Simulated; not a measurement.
# How a calculation on TiAl (P1, 2 atoms in the cell) responds to its settings

```xyz
2
Lattice="2.8108 0.0000 0.0000 0.0000 2.8108 0.0000 0.0000 0.0000 4.0664" Properties=species:S:1:pos:R:3 pbc="T T T"
Ti     1.3984     1.3865     2.0478
Al     0.0070     0.0189    -0.0146
```

Base run A: PBE, PAW files, self-consistent single point.

Its settings: kpoints.mp_grid.grid = 8 8 6; kpoints.mp_grid.shift = 0.5 0.5 0.5; hamiltonian.xc = pbe; hamiltonian.pseudopotentials = {kind: paw} (an earlier, softer set of the program's PAW files); scf.occupations.method = cold; scf.occupations.width = 0.2 eV.

The starting cell comes from a database of computed structures (which also holds hypothetical and non-ambient phases and stackings), without a prior relaxation at this level. Its atoms were displaced at random from the sites of space group no. 123. Spin polarisation is off. The program's pressure includes its estimate of the finite-basis (Pulay) stress.

```tsv
run	change	pressure (GPa)	largest force (eV/Å)
A	base	1.26	0.251
B	hamiltonian.xc: pbe → lda [LDA (PW92)]	-5.63	0.227
C	hamiltonian.xc: pbe → pbesol [PBEsol]	-2.09	0.244
D	hamiltonian.xc: pbe → rpbe [RPBE]	4.01	0.260
E	hamiltonian.xc: pbe → revpbe [revPBE]	3.31	0.258
F	hamiltonian.xc: pbe → blyp [BLYP]	4.25	0.230
G	hamiltonian.xc: pbe → r2scan [r2SCAN]	0.04	0.270
```

Run E against A: The pressure goes from 1.26 to 3.31 GPa and the largest force moves little (0.251 to 0.258 eV/Å).

Run F against A: The pressure goes from 1.26 to 4.25 GPa and the largest force goes from 0.251 to 0.230 eV/Å.

Keys are those of the program.
